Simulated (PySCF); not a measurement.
Gas-phase reaction: Si3O3 + 6 OH ⇌ 3 H2SiO + 3 O2

Method: PySCF energies (xtb for GFN2) plus ideal-gas RRHO corrections (1 bar). † marks an energy on the PBE0/def2-TZVP geometry and frequencies; other levels use their own. MP2 freezes the core. Open shells (unrestricted): OH (multiplicity 2), O2 (multiplicity 3); the rest are closed-shell singlets. GFN2 has no spin-polarisation term. Spin-orbit splitting is ignored; it lowers the true energy and changes the entropy of OH. Si3O3, H2SiO: computed as isolated molecules; such fragments, hydroxides, amides, oligomers or adducts are transient or little studied in the gas. MP2 isn't extrapolated to the basis-set limit.

GFN2-xTB gives ΔH°(298 K) = -463 kJ.

### Question
What do MP2/def2-TZVPP†, LDA/def2-TZVP†, BLYP/def2-TZVP† give?

### Answer
MP2/def2-TZVPP†: 134 kJ; LDA/def2-TZVP†: -115 kJ; BLYP/def2-TZVP†: 27 kJ. For scale, ΔH°(298 K) is -463 kJ at this level, 221 kJ at ωB97M-V/def2-TZVP†, and runs from -463 to 656 kJ over the 20 levels computed († marks an energy on the PBE0/def2-TZVP geometry).
